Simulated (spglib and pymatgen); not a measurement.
Space group Amm2 (No. 38); a = 3.751 Å, b = 3.811 Å, c = 15.135 Å, α = 90.00°, β = 90.00°, γ = 90.00°

| atom | site | symmetry | x | y | z |
|---|---|---|---|---|---|
| Hf | 2a | mm2 | 0.0000 | 0.0000 | 0.8943 |
| Sc | 2b | mm2 | 0.5000 | 0.5000 | 0.6054 |
| Ge | 2a | mm2 | 0.0000 | 0.0000 | 0.5557 |
| Ge | 2b | mm2 | 0.5000 | 0.5000 | 0.9423 |
| Ge | 2a | mm2 | 0.0000 | 0.0000 | 0.2520 |
| Ge | 2b | mm2 | 0.5000 | 0.5000 | 0.2502 |

The cell is strained by -2 % along [100]; perpendicular directions and fractional coordinates are kept.

Task: Give the symmetry of the changed crystal and its independent sites.

Result: Orthorhombic, point group mm2 (order 4, from 4), Pearson symbol oS12. (No energy is implied.) Sites in one of the equivalent settings:

Space group Amm2 (No. 38); a = 3.6758 Å, b = 3.8114 Å, c = 15.1349 Å, α = 90.00°, β = 90.00°, γ = 90.00°

```csv
atom,site,symmetry,x,y,z
Hf,2a,mm2,0.0000,0.0000,0.8943
Sc,2b,mm2,0.5000,0.5000,0.6054
Ge,2a,mm2,0.0000,0.0000,0.5557
Ge,2b,mm2,0.5000,0.5000,0.9423
Ge,2a,mm2,0.0000,0.0000,0.2520
Ge,2b,mm2,0.5000,0.5000,0.2502
```

The structure is the DFT-relaxed one (GGA, GGA+U or r2SCAN) of Materials Project entry mp-1224337. By spglib and pymatgen, symprec 0.01 Å.
